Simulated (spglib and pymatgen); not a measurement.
Simulated powder pattern, Cu Kα, λ = 1.54184 Å (kinematic, ideal powder, no thermal factors, no anomalous dispersion; the 14 strongest lines at most, above 1 %, up to 2θ = 90°):

| 2θ (°) | I/Imax (%) |
|---|---|
| 17.47 | 14 |
| 28.40 | 56 |
| 30.00 | 40 |
| 30.33 | 12 |
| 31.75 | 30 |
| 33.25 | 12 |
| 34.97 | 13 |
| 35.62 | 100 |
| 38.04 | 39 |
| 49.19 | 20 |
| 57.91 | 11 |
| 65.83 | 11 |
| 67.16 | 15 |
| 71.41 | 11 |

Q: To which candidate does the pattern belong?
(A) BaSr3, Fm-3m (No. 225), a = b = c = 9.7501 Å, α = β = γ = 90.00°
(B) SrCa3, I4/mmm (No. 139), a = b = 5.7321 Å, c = 11.3279 Å, α = β = γ = 90.00°
(C) SrAg, Pnma (No. 62), a = 42.0441 Å, b = 4.7314 Å, c = 6.3695 Å, α = β = γ = 90.00°
(D) Cd3Ag, P-6m2 (No. 187), a = b = 3.1050 Å, c = 9.6463 Å, α = β = 90.00°, γ = 120.00°

A: C, SrAg, Pnma (No. 62), a = 42.0441 Å, b = 4.7314 Å, c = 6.3695 Å, α = β = γ = 90.00°

Other candidates: SrCa3, DFT-relaxed, Materials Project mp-1187169; Cd3Ag, DFT-relaxed, Materials Project mp-1226933; BaSr3, DFT-relaxed, Materials Project mp-1183324.

The structure is the DFT-relaxed one (GGA, GGA+U or r2SCAN) of Materials Project entry mp-568716. By spglib and pymatgen, symprec 0.01 Å.
